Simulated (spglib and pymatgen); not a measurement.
Space group P6₃/mmc (No. 194); a = 5.0048 Å, b = 5.0048 Å, c = 16.0460 Å, α = 90.00°, β = 90.00°, γ = 120.00°

| atom | site | symmetry | x | y | z |
|---|---|---|---|---|---|
| Nd | 2d | -6m2 | 0.6667 | 0.3333 | 0.2500 |
| Mg | 4f | 3m. | 0.6667 | 0.3333 | 0.0310 |
| Cu | 2c | -6m2 | 0.3333 | 0.6667 | 0.2500 |
| Cu | 12k | .m. | 0.1680 | 0.3359 | 0.1226 |
| Cu | 2b | -6m2 | 0.0000 | 0.0000 | 0.2500 |
| Cu | 2a | -3m. | 0.0000 | 0.0000 | 0.0000 |

Q: Do the factor-group analysis of the Γ-point phonons.

A: Point group 6/mmm, 24 atoms in the primitive cell, 72 modes. Γ = 3A1g + A2g + 6B1g + B2g + 4E1g + 7E2g + A1u + 7A2u + B1u + 4B2u + 8E1u + 5E2u. Acoustic: A2u + E1u. IR active: 6A2u + 7E1u. Raman active: 3A1g + 4E1g + 7E2g. Silent: A2g + 6B1g + B2g + A1u + B1u + 4B2u + 5E2u. (Labels as in phonopy's character tables, standard setting.)

Structure: Materials Project mp-13221, relaxed with DFT. Worked out with spglib and pymatgen to 0.01 Å.
